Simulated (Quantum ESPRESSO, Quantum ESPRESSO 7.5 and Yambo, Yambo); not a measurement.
**Quasiparticle gap of SiHCF (chair-type functionalised monolayer) in Yambo**

How does a plane-wave GW calculation on SiHCF (chair-type functionalised monolayer) run from the first input to the gap?

Calculated with Quantum ESPRESSO 7.5 and Yambo 5.3.0; PBE and many-body steps on it, plane waves.

Most raw output is cut from this account.

## 1. Set-up

The cell holds 4 atoms: 1 C, 1 Si, 1 H and 1 F. Cell: a = 3.130 Å, b = 3.130 Å, c = 15.000 Å, α = 90.0°, β = 90.0°, γ = 120.0°. Vacuum lies along c.

Coordinates:

```cif
data_structure
_symmetry_space_group_name_H-M 'P 1'
_symmetry_Int_Tables_number 1
_cell_length_a 3.1304
_cell_length_b 3.1304
_cell_length_c 15.0000
_cell_angle_alpha 90.000
_cell_angle_beta 90.000
_cell_angle_gamma 120.000
_cell_volume 127.30
loop_
_atom_site_label
_atom_site_type_symbol
_atom_site_fract_x
_atom_site_fract_y
_atom_site_fract_z
_atom_site_occupancy
C1 C 0.33333 0.66667 0.53432 1
Si2 Si 0.66667 0.33333 0.49735 1
H3 H 0.33333 0.66667 0.60805 1
F4 F 0.66667 0.33333 0.39057 1
```

The structure was relaxed with PBE. The runs that relaxed it are not among those shown.

## 2. Ground state

This step: Quantum ESPRESSO 7.5; DFT, PBE, plane waves, norm-conserving pseudopotentials.

The ground-state density comes first.

pw.in reads:

```
&control
  calculation = 'scf'
  prefix = 'x'
  outdir = 'o'
  pseudo_dir = 'pseudo'
/
&system
  ibrav = 0
  nat = 4
  ntyp = 4
  ecutwfc = 74.0
  nbnd = 14
  force_symmorphic = .true.
/
&electrons
  conv_thr = 1e-10
  electron_maxstep = 80
  mixing_beta = 0.5
/
ATOMIC_SPECIES
  C 12.011 C.upf
  Si 28.085 Si.upf
  H 1.008 H.upf
  F 18.998 F.upf
CELL_PARAMETERS angstrom
  3.1303729628 -0.0000000002 0.0000000000
  -1.5651864812 2.7109825092 0.0000000000
  0.0000000000 0.0000000000 15.0000000000
ATOMIC_POSITIONS crystal
  C 0.3333333333 0.6666666667 0.5343176356
  Si 0.6666666667 0.3333333333 0.4973474006
  H 0.3333333333 0.6666666667 0.6080483949
  F 0.6666666667 0.3333333333 0.3905732356
K_POINTS automatic
  12 12 1 0 0 0
```

Started as:

```sh
OMP_NUM_THREADS=1 mpirun -n 4 pw.x -nk 4 -in pw.in > pw.out
```

The job ended after 15 s (4 MPI ranks of Arm Neoverse V1, shared host; peak memory 0.41 GiB).

This step gave:

- total energy: -967.8836 eV
- gap: 4.096 eV
- k of the valence top: 0, 0, 0
- k of the conduction bottom: 0, 0, 0
- least direct gap: 4.096 eV

The gap is direct, at Γ.

## 3. Bands along the symmetry lines

The cheap functional maps the bands first; the places of the edges decide which points the dearer methods must see.

Changes to pw.in since step 2:

```diff
@@ -1,3 +1,3 @@
 &control
-  calculation = 'scf'
+  calculation = 'bands'
   prefix = 'x'
@@ -15,5 +15,6 @@
 &electrons
-  conv_thr = 1e-10
+  conv_thr = 1e-9
   electron_maxstep = 80
-  mixing_beta = 0.5
+  diago_full_acc = .true.
+  diago_thr_init = 5e-6
 /
@@ -33,3 +34,28 @@
   F 0.6666666667 0.3333333333 0.3905732356
-K_POINTS automatic
-  12 12 1 0 0 0
+K_POINTS crystal
+  25
+  0.00000000 0.00000000 0.00000000 1
+  0.06250000 0.00000000 0.00000000 1
+  0.12500000 0.00000000 0.00000000 1
+  0.18750000 0.00000000 0.00000000 1
+  0.25000000 0.00000000 0.00000000 1
+  0.31250000 0.00000000 0.00000000 1
+  0.37500000 0.00000000 0.00000000 1
+  0.43750000 0.00000000 0.00000000 1
+  0.50000000 0.00000000 0.00000000 1
+  0.47916667 0.04166667 0.00000000 1
+  0.45833333 0.08333333 0.00000000 1
+  0.43750000 0.12500000 0.00000000 1
+  0.41666666 0.16666666 0.00000000 1
+  0.39583333 0.20833333 0.00000000 1
+  0.37500000 0.25000000 0.00000000 1
+  0.35416666 0.29166666 0.00000000 1
+  0.33333333 0.33333333 0.00000000 1
+  0.29166666 0.29166666 0.00000000 1
+  0.25000000 0.25000000 0.00000000 1
+  0.20833333 0.20833333 0.00000000 1
+  0.16666666 0.16666666 0.00000000 1
+  0.12500000 0.12500000 0.00000000 1
+  0.08333333 0.08333333 0.00000000 1
+  0.04166667 0.04166667 0.00000000 1
+  0.00000000 0.00000000 0.00000000 1
```

Elapsed: 7.3 s, on 4 MPI ranks; peak memory 0.33 GiB; 29 s of CPU time.

This step gave:

* gap: 4.096 eV
* k of the valence top: 0, 0, 0
* k of the conduction bottom: 0, 0, 0
* least direct gap: 4.096 eV

The gap is 4.096 eV, as in the run before at this level.

The electronic bands at the labelled points (eV, zero at the top of the highest filled band; v1 is the highest filled band, c1 the lowest empty one):

```csv
point,v4,v3,v2,v1,c1,c2,c3,c4
Γ,-3.16,-3.16,0.00,0.00,4.10,5.36,6.51,6.90
halfway,-3.55,-3.37,-2.58,-0.78,5.18,5.56,7.36,7.85
M,-4.40,-3.59,-2.89,-1.33,4.41,6.39,7.98,9.65
halfway,-4.44,-4.01,-2.81,-2.33,5.63,7.51,8.27,8.93
K,-4.79,-4.27,-3.09,-2.62,6.81,7.19,8.76,9.76
halfway,-3.88,-3.45,-2.61,-1.49,5.60,6.21,7.89,8.25
Γ,-3.16,-3.16,0.00,0.00,4.10,5.36,6.51,6.90
```

## 4. Empty states on the mesh, 9×9×1 mesh, 95 bands

The sums over transitions need many empty states on a uniform mesh; this step solves for them.

pw.in reads:

```
&control
  calculation = 'nscf'
  prefix = 'x'
  outdir = 'o'
  pseudo_dir = 'pseudo'
/
&system
  ibrav = 0
  nat = 4
  ntyp = 4
  ecutwfc = 74.0
  nbnd = 95
  force_symmorphic = .true.
/
&electrons
  conv_thr = 1e-9
  electron_maxstep = 80
  diago_full_acc = .true.
  diago_thr_init = 5e-6
/
ATOMIC_SPECIES
  C 12.011 C.upf
  Si 28.085 Si.upf
  H 1.008 H.upf
  F 18.998 F.upf
CELL_PARAMETERS angstrom
  3.1303729628 -0.0000000002 0.0000000000
  -1.5651864812 2.7109825092 0.0000000000
  0.0000000000 0.0000000000 15.0000000000
ATOMIC_POSITIONS crystal
  C 0.3333333333 0.6666666667 0.5343176356
  Si 0.6666666667 0.3333333333 0.4973474006
  H 0.3333333333 0.6666666667 0.6080483949
  F 0.6666666667 0.3333333333 0.3905732356
K_POINTS automatic
  9 9 1 0 0 0
```

Run time: 22 s. Hardware: 4 MPI ranks; peak memory 0.57 GiB.

This step gave:

```
gap                                                           : 4.096 eV
k of the valence top                                          : 0, 0, 0
k of the conduction bottom                                    : 0, 0, 0
least direct gap                                              : 4.096 eV
k points computed                                             : 12
lowest point of the top converged band, above the valence top : 44.51 eV
```

On this mesh the gap is 4.096 eV.

## 5. Conversion and set-up

This step: Yambo 5.3.0; conversion and set-up on PBE, plane waves, norm-conserving pseudopotentials.

The states are converted to the many-body program's format and the q mesh is built.

Started as:

```sh
(cd o/x.save; p2y > p2y.log; mv SAVE ../..); yambo > setup.log
```

## 6. Screening and self-energy, 9×9×1 mesh, 95 bands, screening to 142.9 eV

Now the one-shot GW correction: screening in the RPA, then the self-energy of the levels asked for.

This step: G0W0 on PBE, plane waves, norm-conserving pseudopotentials.

gw1.in reads:

```
HF_and_locXC
gw0
dyson
ppa
em1d
rim_cut
rim_w
RandQpts= 3000000
RandGvec= 100 RL
CUTGeo= "slab z"
RandGvecW= 9 RL
EXXRLvcs= 74 Ry
VXCRLvcs= 296 Ry
Chimod= "HARTREE"
% BndsRnXp
 1 | 95 |
%
NGsBlkXp= 10.5 Ry
% LongDrXp
 1 | 1 | 0 |
%
% GbndRnge
 1 | 95 |
%
DysSolver= "n"
ExtendOut
PPAPntXp= 27.21138 eV
% QPkrange
 1 | 12 | 7 | 11 |
%
```

Started as:

```sh
OMP_NUM_THREADS=1 mpirun -n 4 yambo -F gw1.in -J gw1 -C gw1 > gw1.log
```

Numbers from this step:

* G0W0 gap on the mesh: 6.052 eV
* starting gap on the mesh: 4.096 eV
* k of the valence top: 0, 0, 0
* k of the conduction bottom: 0, 0, 0
* least direct G0W0 gap on the computed points: 6.052 eV
* Z at the valence top: 0.8177
* Z at the conduction bottom: 0.9062

The gap on the mesh goes from 4.10 eV to 6.05 eV, a correction of +1.96 eV.

Limits: finite bands, cutoff and mesh. v1 is the top filled band, c1 the lowest empty one. Levels before and after the correction, in eV, zero at the valence-band top of each column:

```csv
,conduction bottom,valence top
Kohn-Sham,4.10,0.00
G0W0,6.05,0.00
```

```csv
,level,energy (eV)
Kohn-Sham,Γ v2-v1,0.000
Kohn-Sham,Γ c1,4.096
Kohn-Sham,Γ c2,5.361
Kohn-Sham,Γ c3,6.507
G0W0,Γ v2-v1,0.000
G0W0,Γ c1,6.052
G0W0,Γ c2,7.831
G0W0,Γ c3,7.950
```

## 7. Where the time went

Times are wall times on the hardware named with each run, good to a factor of about two.

```csv
step,time,memory (GiB)
ground state,15 s,0.41
bands along the symmetry lines,7.3 s,0.33
empty states on the mesh,22 s,0.57
```

## 8. Outcome

```
PBE gap              : 4.10 eV, direct
G0W0 gap on the mesh : 6.05 eV
GW settings          : 9×9×1 mesh, 95 bands, screening to 142.9 eV, Godby-Needs plasmon pole
known limits         : not at the basis limit
```

What this shows: G0W0 moves the gap on the mesh from 4.10 eV to 6.05 eV (+1.96 eV), with Z of 0.82 and 0.91 at the edges. The dearest step here is «screening and self-energy». Bands and cutoff are finite, so the gap is not at the basis limit. The miss can reach some tenths of an eV and take either sign; the mesh is an error of its own.

[Paths, hosts, dates, memory and timing lines, banners, echoed tables and standing remarks are left out of the program output.]

[Logs are printed without paths, hosts, clocks, repeated set-up lines and the standing remarks that a program may print on its own settings, such as how far it seeks lower states.]

[Runs of the session that timed out or met a known fault of the program may be left out.]

[Hosts, paths, dates, database ids (printed as entryN), source tags and the programs' standing remarks are cut or masked in the printed files.]
